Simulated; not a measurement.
**Convergence test for NbC (Fm-3m, 2 atoms in the cell)**

```
NbC
1.0
    0.00000     2.25405     2.25405
    2.25405     0.00000     2.25405
    2.25405     2.25405     0.00000
Nb C
1 1
Direct
  0.00000   0.00000   0.00000
  0.50000   0.50000   0.50000
```

Method: PBE (plane waves, PAW).

The starting cell comes from a database of computed structures (which also holds hypothetical and non-ambient phases and stackings), without a prior relaxation at this level. Spin polarisation is off. In the base run, with a pressure of about -5 GPa the cell is away from its equilibrium volume at this level. The program's pressure includes its estimate of the finite-basis (Pulay) stress.

Held fixed: kpoints.mp_grid.grid = 13 13 13; hamiltonian.xc = pbe; hamiltonian.pseudopotentials = {kind: paw} (the program's default PAW files); scf.occupations.method = methfessel_paxton; scf.occupations.width = 0.1 eV.

ΔF is the free energy per atom less that of the last row (4).

```csv
basis.xc_grid,ΔF (meV/atom),pressure (GPa)
1,0.00,-4.51
2,0.00,-4.51
3,0.00,-4.51
4,0.00,-4.51
```

Pressure within 0.2 GPa of the last row: from basis.xc_grid = 1 on, the coarsest one. The value it settles on is -4.5 GPa at this level of theory and with the other settings as held.

Energy within 1 meV/atom of the last row: from basis.xc_grid = 1 on, the coarsest one.

Keys are those of the program.
